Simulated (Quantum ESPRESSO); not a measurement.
# Convergence study of the SCF threshold for NaCl (I4mm, 2 atoms in the cell)

```
CELL_PARAMETERS angstrom
      0.00000     2.82846     2.82846
      2.82846     0.00000     2.82846
      2.82846     2.82846     0.00000
ATOMIC_POSITIONS crystal
  Na 0.00884 0.00884 0.99116
  Cl 0.50000 0.50000 0.50000
```

Level of theory: PBE, PseudoDojo standard norm-conserving (PBE) pseudopotentials (plane waves; Quantum ESPRESSO 7.5).

Base settings: ecutwfc = 90 Ry; occupations = smearing; smearing = fermi-dirac; degauss = 0.000734986 Ry; potentials = {Na: Na.upf, Cl: Cl.upf}; K_POINTS = automatic 6 6 6 0 0 0; conv_thr = 1e-08 Ry.

The mesh stays at the base's, so the ladder's end is converged at best in this setting alone.

Only quantities that move along the ladder and can be compared are tabulated.

The count of work is k-points × plane waves × bands × iterations; it is no time. 

The starting cell has typed, rounded lattice constants, without a prior relaxation at this level. Its lattice was rescaled by up to half a per cent. One atom was moved a little off its site on purpose.

Steps (conv_thr): 0.0073 Ry; 0.00073 Ry; 7.3e-05 Ry; 7.3e-06 Ry; 7.3e-07 Ry; 7.3e-08 Ry; 1e-08 Ry; 7.3e-09 Ry; 7.3e-10 Ry; 7.3e-12 Ry; 7.3e-14 Ry.

**Question.** What is the coarsest conv_thr that holds the pressure within 0.2 GPa of the last step, with all finer ones?

**Answer.** 7.3e-05 Ry, at 0.40 of the last step's count of work; the step before is off by 0.45 GPa.

**Question.** What is the coarsest conv_thr that holds the gap on the mesh within 0.01 eV of the last step, with all finer ones?

**Answer.** 7.3e-05 Ry, at 0.40 of the last step's count of work; the step before is off by 0.032 eV.

```tsv
conv_thr	pressure (GPa)	gap on the mesh (eV)	count of work / last
0.0073 Ry	1.00	5.043	0.30
0.00073 Ry	1.00	5.043	0.30
7.3e-05 Ry	0.66	5.073	0.40
7.3e-06 Ry	0.66	5.073	0.40
7.3e-07 Ry	0.56	5.072	0.50
7.3e-08 Ry	0.57	5.074	0.60
1e-08 Ry	0.56	5.074	0.70
7.3e-09 Ry	0.56	5.074	0.70
7.3e-10 Ry	0.56	5.074	0.80
7.3e-12 Ry	0.56	5.074	1.0
7.3e-14 Ry	0.56	5.074	1.0
```

Two neighbours can agree and both be off: 0.0073 Ry and 0.00073 Ry differ by 0.00 GPa in the pressure, yet lie about 0.45 GPa from the last step.
